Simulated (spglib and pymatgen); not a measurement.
# La$_{3}$(AgSn)$_{4}$ in Immm

Space group Immm (No. 71); a = 4.778 Å, b = 7.504 Å, c = 15.827 Å, α = 90.00°, β = 90.00°, γ = 90.00°

```csv
atom,site,symmetry,x,y,z
La,4j,mm2,0.0000,0.5000,0.1309
La,2a,mmm,0.0000,0.0000,0.0000
Ag,8l,m..,0.0000,0.3084,0.3310
Sn,4i,mm2,0.0000,0.0000,0.2162
Sn,4h,m2m,0.0000,0.1920,0.5000
```

Task: Describe the stacking of atomic layers parallel to (001) and the surface mesh of an ideal cut.

Result: Surface mesh 4.778 Å × 7.504 Å, angle 90.0°, area 35.85 Å². The stacking repeats (up to a lateral shift) every 7.913 Å. Layers (atoms within 0.1 Å grouped), per mesh:

```json
[
 {"layer": "1", "height (Å)": "0.00", "atoms": "La", "gap to next (Å)": "0.60"},
 {"layer": "2", "height (Å)": "0.60", "atoms": "Ag2", "gap to next (Å)": "0.75"},
 {"layer": "3", "height (Å)": "1.35", "atoms": "Sn", "gap to next (Å)": "1.07"},
 {"layer": "4", "height (Å)": "2.42", "atoms": "Sn", "gap to next (Å)": "0.75"},
 {"layer": "5", "height (Å)": "3.17", "atoms": "Ag2", "gap to next (Å)": "0.60"},
 {"layer": "6", "height (Å)": "3.77", "atoms": "La", "gap to next (Å)": "2.07"},
 {"layer": "7", "height (Å)": "5.84", "atoms": "La Sn2", "gap to next (Å)": "2.07"}
]
```

Coordinates from mp-1205490 of the Materials Project (computed, not measured). By spglib and pymatgen, symprec 0.01 Å.
